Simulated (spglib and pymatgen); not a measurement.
Space group P2₁/m (No. 11); a = 4.947 Å, b = 9.367 Å, c = 5.336 Å, α = γ = 90.00°, β = 102.30°

```
atom  site  symmetry       x       y       z
----  ----  --------  ------  ------  ------
Ho      2e         m  0.0018  0.7500  0.3474
P       2e         m  0.7209  0.2500  0.1069
P       4f         1  0.3850  0.0923  0.0452
P       4f         1  0.2874  0.0286  0.4034
```

Task: Expand the sites to the full conventional cell.

Result: 12 atoms, in fractional coordinates:

```csv
atom,x,y,z
Ho,0.0018,0.7500,0.3474
Ho,0.9982,0.2500,0.6526
P,0.2791,0.7500,0.8931
P,0.7209,0.2500,0.1069
P,0.3850,0.0923,0.0452
P,0.3850,0.4077,0.0452
P,0.6150,0.5923,0.9548
P,0.6150,0.9077,0.9548
P,0.2874,0.0286,0.4034
P,0.2874,0.4714,0.4034
P,0.7126,0.5286,0.5966
P,0.7126,0.9714,0.5966
```

The structure is the DFT-relaxed one (GGA, GGA+U or r2SCAN) of Materials Project entry mp-9851. By spglib and pymatgen, symprec 0.01 Å.
